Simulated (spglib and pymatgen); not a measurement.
Film: K2TiF6, P-3m1 (No. 164), a = b = 5.6851 Å, c = 4.5902 Å, α = β = 90.00°, γ = 120.00°.

Substrate: TiO2, P4₂/mnm (No. 136), a = b = 4.5998 Å, c = 2.9592 Å, α = β = γ = 90.00°; face (100).

Q: Find a small coincidence cell for low-index faces of K2TiF6 on TiO2 (100), and its misfit.

A: This is not unique; one that fits is lattice matching after Zur and McGill, cells up to 250 Å², about 3 % in length and 1 % in angle, strain as put on the film; geometry alone, chemistry at the interface ignored.

| film face | film meshes | substrate meshes | area (Å²) | side 1 (Å) | side 2 (Å) | angle (°) | strain 1 (%) | strain 2 (%) |
|---|---|---|---|---|---|---|---|---|
| (001) | none | – | – | – | – | – | – | – |
| (100) | 7 | 14 | 190.6 | 10.94 | 18.18 | 73.4 | +1.3 | +2.9 |
| (110) | 3 | 10 | 136.1 | 4.60 | 29.59 | 90.0 | +0.2 | +0.2 |
| (012) | 3 | 14 | 190.6 | 10.94 | 17.42 | 89.1 | +0.7 | +2.2 |

TiO2: Coordinates from mp-2657 of the Materials Project (computed, not measured).

Coordinates from mp-3970 of the Materials Project (computed, not measured). By spglib and pymatgen, symprec 0.01 Å.
